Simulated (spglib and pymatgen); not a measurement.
Space group Ibam (No. 72); a = 10.2691 Å, b = 11.9120 Å, c = 6.0954 Å, α = β = γ = 90.00°

```csv
atom,site,symmetry,x,y,z
Ce,8j,..m,0.2729,0.1350,0.0000
Ge,4b,222,0.0000,0.5000,0.2500
Ge,8g,.2.,0.0000,0.2224,0.2500
Ge,8j,..m,0.3391,0.4013,0.0000
Ir,4a,222,0.0000,0.0000,0.2500
Ir,8j,..m,0.1096,0.3582,0.0000
```

**Question.** List all atoms of the conventional cell.

**Answer.** 40 atoms, in fractional coordinates:

```csv
atom,x,y,z
Ce,0.2271,0.3650,0.5000
Ce,0.2271,0.6350,0.0000
Ce,0.2729,0.1350,0.0000
Ce,0.2729,0.8650,0.5000
Ce,0.7271,0.1350,0.5000
Ce,0.7271,0.8650,0.0000
Ce,0.7729,0.3650,0.0000
Ce,0.7729,0.6350,0.5000
Ge,0.0000,0.5000,0.2500
Ge,0.0000,0.5000,0.7500
Ge,0.5000,0.0000,0.2500
Ge,0.5000,0.0000,0.7500
Ge,0.0000,0.2224,0.2500
Ge,0.0000,0.2224,0.7500
Ge,0.0000,0.7776,0.2500
Ge,0.0000,0.7776,0.7500
Ge,0.5000,0.2776,0.2500
Ge,0.5000,0.2776,0.7500
Ge,0.5000,0.7224,0.2500
Ge,0.5000,0.7224,0.7500
Ge,0.1609,0.0987,0.5000
Ge,0.1609,0.9013,0.0000
Ge,0.3391,0.4013,0.0000
Ge,0.3391,0.5987,0.5000
Ge,0.6609,0.4013,0.5000
Ge,0.6609,0.5987,0.0000
Ge,0.8391,0.0987,0.0000
Ge,0.8391,0.9013,0.5000
Ir,0.0000,0.0000,0.2500
Ir,0.0000,0.0000,0.7500
Ir,0.5000,0.5000,0.2500
Ir,0.5000,0.5000,0.7500
Ir,0.1096,0.3582,0.0000
Ir,0.1096,0.6418,0.5000
Ir,0.3904,0.1418,0.5000
Ir,0.3904,0.8582,0.0000
Ir,0.6096,0.1418,0.0000
Ir,0.6096,0.8582,0.5000
Ir,0.8904,0.3582,0.5000
Ir,0.8904,0.6418,0.0000
```

The structure is the DFT-relaxed one (GGA, GGA+U or r2SCAN) of Materials Project entry mp-1188091. Analysis: spglib and pymatgen, 0.01 Å.
